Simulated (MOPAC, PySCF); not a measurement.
[Cd(OCH3)(F)], neutral singlet in the gas phase. 

Cartesian coordinates (Å):
```xyz
7

Cd     0.1146     0.0490    -0.1112
O      0.1210    -1.6699    -1.0537
C      1.0105    -2.6963    -0.7013
H      2.0798    -2.4248    -0.8243
H      0.8212    -3.5560    -1.3710
H      0.8804    -3.0656     0.3374
F     -0.0117     1.7816     0.7149
```
Charge 0, spin multiplicity 1.

All levels are single points at this geometry (r2SCAN-D4/def2-SVP); Pople sets use spherical d functions. Orbital energies aren't observables, and empty levels follow the basis.

PM6 in MOPAC gives gap (eV) = 8.81.

Question: Estimate the gap (eV) from each of these levels: B3LYP-D3(BJ)/def2-TZVP in PySCF; PBE-D3(BJ)/def2-TZVP in PySCF; TPSSh-D3(BJ)/def2-TZVP in PySCF; B3LYP/6-311+G** (LANL2DZ on Cd) in PySCF; B3LYP/6-31G* (LANL2DZ on Cd) in PySCF; B3LYP/LANL2DZ in PySCF; BP86/6-31G* (LANL2DZ on Cd) in PySCF; M06-2X/6-31G* (LANL2DZ on Cd) in PySCF; PBE/6-31G* (LANL2DZ on Cd) in PySCF; HF/6-31G* (LANL2DZ on Cd) in PySCF; PM3 in MOPAC; PM7 in MOPAC.

Answer: 
```json
[
 {"level": "B3LYP-D3(BJ)/def2-TZVP in PySCF", "gap (eV)": "5.14"},
 {"level": "PBE-D3(BJ)/def2-TZVP in PySCF", "gap (eV)": "3.27"},
 {"level": "TPSSh-D3(BJ)/def2-TZVP in PySCF", "gap (eV)": "4.50"},
 {"level": "B3LYP/6-311+G** (LANL2DZ on Cd) in PySCF", "gap (eV)": "4.91"},
 {"level": "B3LYP/6-31G* (LANL2DZ on Cd) in PySCF", "gap (eV)": "4.95"},
 {"level": "B3LYP/LANL2DZ in PySCF", "gap (eV)": "4.82"},
 {"level": "BP86/6-31G* (LANL2DZ on Cd) in PySCF", "gap (eV)": "3.10"},
 {"level": "M06-2X/6-31G* (LANL2DZ on Cd) in PySCF", "gap (eV)": "7.92"},
 {"level": "PBE/6-31G* (LANL2DZ on Cd) in PySCF", "gap (eV)": "3.07"},
 {"level": "HF/6-31G* (LANL2DZ on Cd) in PySCF", "gap (eV)": "12.81"},
 {"level": "PM3 in MOPAC", "gap (eV)": "10.10"},
 {"level": "PM7 in MOPAC", "gap (eV)": "9.04"}
]
```
